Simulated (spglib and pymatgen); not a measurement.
# RbZn4As3 in P4/mmm

Space group P4/mmm (No. 123); a = b = 4.1501 Å, c = 10.4183 Å, α = β = γ = 90.00°

| atom | site | symmetry | x | y | z |
|---|---|---|---|---|---|
| Rb | 1b | 4/mmm | 0.0000 | 0.0000 | 0.5000 |
| Zn | 4i | 2mm. | 0.0000 | 0.5000 | 0.1577 |
| As | 1a | 4/mmm | 0.0000 | 0.0000 | 0.0000 |
| As | 2h | 4mm | 0.5000 | 0.5000 | 0.2895 |

**Question.** List all atoms of the conventional cell.

**Answer.** 8 atoms, in fractional coordinates:

| atom | x | y | z |
|---|---|---|---|
| Rb | 0.0000 | 0.0000 | 0.5000 |
| Zn | 0.0000 | 0.5000 | 0.1577 |
| Zn | 0.0000 | 0.5000 | 0.8423 |
| Zn | 0.5000 | 0.0000 | 0.1577 |
| Zn | 0.5000 | 0.0000 | 0.8423 |
| As | 0.0000 | 0.0000 | 0.0000 |
| As | 0.5000 | 0.5000 | 0.2895 |
| As | 0.5000 | 0.5000 | 0.7105 |

Coordinates from mp-975144 of the Materials Project (computed, not measured). Worked out with spglib and pymatgen to 0.01 Å.
